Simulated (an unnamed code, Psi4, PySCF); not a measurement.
CH₅NSe, singlet, at a GFN2-xTB geometry, atoms displaced at random by about 0.03 Å a coordinate. Base run: HF/STO-3G, gradient (PySCF).

PySCF was given this input:
```python
from pyscf import gto, scf

mol = gto.Mole()
mol.atom = '''
    Se    0.18450440   -0.06226417    0.40476569
    C     0.10022057    1.57556622   -0.65494008
    H    -0.92329953    1.86310945   -0.82206338
    H     0.60133779    1.38884144   -1.65098364
    H     0.68672270    2.34695763   -0.11449987
    N    -0.75470403   -1.37231232   -0.69949531
    H    -0.33143776   -1.39761214   -1.52505497
    H    -1.70307085   -0.96557202   -0.84608186
'''
mol.basis = 'sto-3g'
mol.verbose = 3
mol.build()

mf = scf.RHF(mol)
mf.kernel()
g = mf.nuc_grad_method()
grad = g.kernel()
```

Programs used: unnamed code, Psi4, PySCF; a row that names a program was run with it.

The coordinate followed is y of atom 3.

The base run was repeated with changes; each row names its change, and settings that it needs were set with it.

```csv
change,dE/dx (Eh/bohr),net force (Eh/bohr)
base,-0.010657,0.000000
density fitting = on,-0.010662,0.000000
conv_tol = 1e-11,-0.010657,0.000000
finite difference step (bohr) = 1e-4; conv_tol = 1e-11,-0.010657,-
finite difference step (bohr) = 0.05; conv_tol = 1e-11,-0.010612,-
conv_tol = 1e-6,-0.010657,0.000000
finite difference step (bohr) = 0.2; conv_tol = 1e-11,-0.009937,-
conv_tol = 1e-4,-0.010651,0.000000
code = unnamed,-0.010658,0.000000
finite difference step (bohr) = 1e-5; conv_tol = 1e-11,-0.010658,-
code = psi4,-0.010662,0.000000
finite difference step (bohr) = 0.01; conv_tol = 1e-11,-0.010656,-
```

The net force is zero for an exact gradient.
